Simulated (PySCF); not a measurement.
Gas-phase reaction: 5 BH2F → 4 BH2 + 2 HF + BF3

Method: PySCF energies plus ideal-gas RRHO corrections (1 bar). † marks an energy on the PBE0/def2-TZVP geometry and frequencies; other levels use their own. MP2 freezes the core. Open shells (unrestricted): BH2 (multiplicity 2); the rest are closed-shell singlets. B3LYP is the form with VWN-RPA correlation. BH2F: computed as isolated molecules; such fragments, hydroxides, amides, oligomers or adducts are transient or little studied in the gas. MP2 isn't extrapolated to the basis-set limit.

```csv
level,"ΔH°(298 K), kJ"
B3LYP/def2-TZVP†,1167
BLYP/def2-TZVP†,1165
MP2/def2-SVP†,(withheld)
MP2/def2-TZVPP†,(withheld)
PBE/def2-SVP,(withheld)
PBE0/def2-QZVP†,1129
r2SCAN/def2-TZVP†,1123
```

Question: What belongs in the gaps?

Answer: 
- MP2/def2-SVP†, ΔH°(298 K), kJ: 1178
- MP2/def2-TZVPP†, ΔH°(298 K), kJ: 1147
- PBE/def2-SVP, ΔH°(298 K), kJ: 1232
